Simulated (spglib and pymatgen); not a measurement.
Space group P-3m1 (No. 164); a = b = 4.736 Å, c = 7.845 Å, α = β = 90.00°, γ = 120.00°

```csv
atom,site,symmetry,x,y,z
Ti,2d,3m.,0.3333,0.6667,0.0613
Nb,2d,3m.,0.3333,0.6667,0.4290
Fe,1b,-3m.,0.0000,0.0000,0.5000
Fe,1a,-3m.,0.0000,0.0000,0.0000
Fe,6i,.m.,0.3406,0.1703,0.2472
```

**Question.** What layers does a cut along (100) meet, and what is the surface unit cell?

**Answer.** Surface mesh 4.736 Å × 7.845 Å, angle 90.0°, area 37.15 Å². The stacking repeats (up to a lateral shift) every 4.101 Å. Layers (atoms within 0.1 Å grouped), per mesh:

| layer | height (Å) | atoms | gap to next (Å) |
|---|---|---|---|
| 1 | 0.02 | Fe Nb Ti | 0.68 |
| 2 | 0.70 | Fe2 | 0.70 |
| 3 | 1.40 | Fe2 | 0.70 |
| 4 | 2.10 | Fe2 | 0.68 |
| 5 | 2.77 | Nb Ti Fe | 1.35 |

The structure is the DFT-relaxed one (GGA, GGA+U or r2SCAN) of Materials Project entry mp-1216848. Worked out with spglib and pymatgen to 0.01 Å.
